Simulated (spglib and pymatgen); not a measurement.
Total pair distribution g(r) of the ideal crystal, all pairs weighted alike, broadened by a Gaussian of σ = 0.08 Å:

```
r (Å) | g(r)
      2.1 |  0.00
      2.2 |  0.01
      2.3 | # 0.23
      2.4 | ######### 1.37
      2.5 | ################## 2.84
      2.6 | ############### 2.32
      2.7 | ##### 0.74
      2.8 | ####### 1.17
      2.9 | ############################## 4.79
      3.0 | ############################## 4.78
      3.1 | ########## 1.59
      3.2 | ## 0.38
      3.3 |  0.04
      3.4 |  0.00
      3.5 |  0.00
      3.6 |  0.00
      3.7 |  0.00
      3.8 |  0.00
      3.9 |  0.01
      4.0 |  0.08
      4.1 | # 0.14
      4.2 | ### 0.50
      4.3 | ############# 2.05
      4.4 | ############# 2.12
      4.5 | ######## 1.25
      4.6 | ############## 2.20
      4.7 | ############ 1.99
      4.8 | #### 0.58
      4.9 | #### 0.68
      5.0 | ############## 2.16
      5.1 | ############ 1.97
      5.2 | ### 0.48
      5.3 | # 0.09
      5.4 | ## 0.35
      5.5 | ##### 0.85
      5.6 | ######### 1.47
      5.7 | ######### 1.45
      5.8 | ########## 1.53
      5.9 | ######### 1.47
      6.0 | ### 0.47
```

Q: Pick the candidate that matches the pair distribution.
A) TaZn2, P6₃/mmc (No. 194), a = b = 5.0633 Å, c = 8.1557 Å, α = β = 90.00°, γ = 120.00°
B) ZnSe, F-43m (No. 216), a = b = c = 5.6649 Å, α = β = γ = 90.00°
C) ZnS, F-43m (No. 216), a = b = c = 5.3874 Å, α = β = γ = 90.00°
D) ZnS, P6₃mc (No. 186), a = b = 3.8080 Å, c = 18.6787 Å, α = β = 90.00°, γ = 120.00°

A: A, TaZn2, P6₃/mmc (No. 194), a = b = 5.0633 Å, c = 8.1557 Å, α = β = 90.00°, γ = 120.00°

Other candidates: ZnSe, DFT-relaxed, Materials Project mp-1190; ZnS, DFT-relaxed, Materials Project mp-10695; ZnS, DFT-relaxed, Materials Project mp-9946.

Coordinates from mp-1102895 of the Materials Project (computed, not measured). By spglib and pymatgen, symprec 0.01 Å.
